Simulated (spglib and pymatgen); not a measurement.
Space group P-1 (No. 2); a = 6.2620 Å, b = 6.3809 Å, c = 8.0633 Å, α = 96.44°, β = 101.24°, γ = 105.91°

| atom | site | symmetry | x | y | z |
|---|---|---|---|---|---|
| Ba | 1a | -1 | 0.0000 | 0.0000 | 0.0000 |
| V | 2i | 1 | 0.3796 | 0.6924 | 0.2306 |
| P | 2i | 1 | 0.1859 | 0.4721 | 0.8102 |
| P | 2i | 1 | 0.4800 | 0.2456 | 0.3337 |
| O | 2i | 1 | 0.7782 | 0.3534 | 0.0319 |
| O | 2i | 1 | 0.4292 | 0.0205 | 0.2191 |
| O | 2i | 1 | 0.0618 | 0.6698 | 0.2605 |
| O | 2i | 1 | 0.7387 | 0.3946 | 0.3383 |
| O | 2i | 1 | 0.4732 | 0.2331 | 0.5185 |
| O | 2i | 1 | 0.3140 | 0.3593 | 0.2414 |
| O | 2i | 1 | 0.3310 | 0.3132 | 0.8422 |

Problem. Which reflections appear in the electron diffraction pattern down [001]?

Solution. one of each Friedel pair, out to 0.52 1/Å (kinematic intensities, thin crystal, no double diffraction; above 0.5 % of the strongest):

| hkl | g (1/Å) | d (Å) | I (%) |
|---|---|---|---|
| 010 | 0.166 | 6.041 | 7.8 |
| 100 | 0.171 | 5.852 | 11 |
| 1 -1 0 | 0.199 | 5.037 | 0.6 |
| 110 | 0.272 | 3.681 | 13 |
| 1 -2 0 | 0.323 | 3.094 | 100 |
| 020 | 0.331 | 3.021 | 1.6 |
| 2 -1 0 | 0.331 | 3.017 | 52 |
| 200 | 0.342 | 2.926 | 7.8 |
| 2 -2 0 | 0.397 | 2.518 | 2.4 |
| 120 | 0.416 | 2.403 | 27 |
| 210 | 0.423 | 2.366 | 46 |
| 3 -1 0 | 0.489 | 2.047 | 2.3 |
| 030 | 0.497 | 2.014 | 47 |
| 2 -3 0 | 0.510 | 1.960 | 3.1 |
| 300 | 0.513 | 1.951 | 1.7 |
| 3 -2 0 | 0.519 | 1.927 | 3.6 |

Coordinates from mp-557348 of the Materials Project (computed, not measured). (spglib and pymatgen; tolerance 0.01 Å.)
